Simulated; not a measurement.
A geometry optimisation was started from the structure below. [Al(Me)2F]+, start shape: pyramidal, angles summing to 284°.

```xyz
10

Al     0.6365     0.0007     1.0633
C     -0.2058    -1.4583     0.0105
H     -0.6631    -2.2204     0.6454
H      0.5131    -1.9810    -0.6258
H     -0.9864    -1.0650    -0.6488
C     -0.2056     1.4594     0.0108
H     -1.0976     1.1188    -0.5234
H      0.4786     1.8449    -0.7516
H     -0.5133     2.3002     0.6355
F      2.0435     0.0007     0.1841
```
Charge +1, spin multiplicity 2.

**Question.** Does this structure survive relaxation with PBE0/def2-TZVP, unrestricted, and what comes out?

**Answer.** After 43 energy evaluations the energy has fallen by 43.2 kcal/mol and the intended bonds are there, in a shape that is trigonal planar. The end point (Cs): minimum.

Final distances Al1–C2 1.979 Å, Al1–C6 2.086 Å, Al1–F10 1.614 Å; angles at Al1 109, 117, 134°.

At the end point <S²> = 0.76. Bonds are judged by distance (1.2 times the sum of covalent radii, 1.32 for bridging hydrogen, 1.5 where pieces are held stiffly; atoms across a flat four-ring of two O, N, S or halogen bridges, and doubly bridged s-block atoms, are not joined).
